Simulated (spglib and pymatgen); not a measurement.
```cif
data_Ba8In4O24Sb4
_chemical_formula_sum 'Ba8 In4 Sb4 O24'
_space_group_name_H-M_alt 'Fm-3m'
_space_group_IT_number 225
_space_group_name_Hall '-F 4 2 3'
_cell_length_a 8.39503
_cell_length_b 8.39503
_cell_length_c 8.39503
_cell_angle_alpha 90.000
_cell_angle_beta 90.000
_cell_angle_gamma 90.000
loop_
_atom_site_label
_atom_site_type_symbol
_atom_site_symmetry_multiplicity
_atom_site_Wyckoff_symbol
_atom_site_fract_x
_atom_site_fract_y
_atom_site_fract_z
_atom_site_occupancy
Ba1 Ba 8 c 0.25000 0.25000 0.25000 1
In1 In 4 b 0.50000 0.50000 0.50000 1
Sb1 Sb 4 a 0.00000 0.00000 0.00000 1
O1 O 24 e 0.00000 0.00000 0.24007 1
```

### Question
Do the factor-group analysis of the Γ-point phonons.

### Answer
Point group m-3m, 10 atoms in the primitive cell, 30 modes. Γ = A1g + Eg + T1g + 2T2g + 5T1u + T2u. Acoustic: T1u. IR active: 4T1u. Raman active: A1g + Eg + 2T2g. Silent: T1g + T2u. (Labels as in phonopy's character tables, standard setting.)

### Question
State what symmetry allows for the dielectric, piezoelectric and elastic tensors.

### Answer
- Point group = m-3m
- Centre of inversion = yes
- Chiral (Sohncke) group = no
- Spontaneous polarisation = forbidden
- Dielectric tensor = 1 independent; non-zero ε11, ε22, ε33
- Piezoelectric tensor = all zero
- Elastic tensor = 3 independent; non-zero C11, C12, C13, C22, C23, C33, C44, C55, C66

(Cartesian frame: a along x, b in the xy plane; Voigt indices.)

Structure: Materials Project mp-1206536, relaxed with DFT. (spglib and pymatgen; tolerance 0.01 Å.)
